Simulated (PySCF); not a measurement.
Gas-phase reaction: HBNH + 2 BCl3 = BCl2NH2 + 2 BCl2

Energies from PySCF (xtb for GFN2), thermal terms from the rigid-rotor harmonic-oscillator model, ideal gas at 1 bar. † marks an energy on the PBE0/def2-TZVP geometry and frequencies; other levels use their own. MP2 freezes the core. Open shells (unrestricted): BCl2 (multiplicity 2); the rest are closed-shell singlets. GFN2 has no spin-polarisation term. HBNH, BCl2NH2: computed as isolated molecules; such fragments, hydroxides, amides, oligomers or adducts are transient or little studied in the gas. MP2 isn't extrapolated to the basis-set limit; its ΔH°(298 K) is 304.1 kJ in def2-SVP and 298.6 kJ in def2-TZVPP. The harmonic model lacks anharmonicity and excited electronic states, which grow with temperature; levels with a mode under 35 cm⁻¹ are left out. Internal rotation in BCl2NH2 is treated as a harmonic vibration of one conformer, which makes the entropy rough.

```json
[
 {"level": "BLYP/def2-TZVP†", "ΔE electronic, kJ": "272", "ΔH°(298 K), kJ": "278", "ΔS°(298 K), J/K": "45", "ΔG°(1400 K), kJ": "223"},
 {"level": "GFN2-xTB", "ΔE electronic, kJ": "322", "ΔH°(298 K), kJ": "327", "ΔS°(298 K), J/K": "39", "ΔG°(1400 K), kJ": "284"},
 {"level": "HF/def2-TZVP†", "ΔE electronic, kJ": "178", "ΔH°(298 K), kJ": "184", "ΔS°(298 K), J/K": "45", "ΔG°(1400 K), kJ": "129"},
 {"level": "MP2/def2-TZVPP†", "ΔE electronic, kJ": "293", "ΔH°(298 K), kJ": "299", "ΔS°(298 K), J/K": "45", "ΔG°(1400 K), kJ": "243"},
 {"level": "PBE/def2-SVP", "ΔE electronic, kJ": "269", "ΔH°(298 K), kJ": "274", "ΔS°(298 K), J/K": "47", "ΔG°(1400 K), kJ": "216"},
 {"level": "PBE0/def2-QZVP†", "ΔE electronic, kJ": "247", "ΔH°(298 K), kJ": "252", "ΔS°(298 K), J/K": "45", "ΔG°(1400 K), kJ": "197"},
 {"level": "PBE0/def2-SVP†", "ΔE electronic, kJ": "259", "ΔH°(298 K), kJ": "265", "ΔS°(298 K), J/K": "45", "ΔG°(1400 K), kJ": "209"},
 {"level": "PBE0/def2-TZVP", "ΔE electronic, kJ": "249", "ΔH°(298 K), kJ": "255", "ΔS°(298 K), J/K": "45", "ΔG°(1400 K), kJ": "199"},
 {"level": "LDA/def2-TZVP†", "ΔE electronic, kJ": "283", "ΔH°(298 K), kJ": "289", "ΔS°(298 K), J/K": "45", "ΔG°(1400 K), kJ": "234"},
 {"level": "ωB97M-V/def2-TZVP†", "ΔE electronic, kJ": "296", "ΔH°(298 K), kJ": "302", "ΔS°(298 K), J/K": "45", "ΔG°(1400 K), kJ": "247"}
]
```
ΔH° is lowest at HF/def2-TZVP† and highest at GFN2-xTB. No reference value is set beside these.
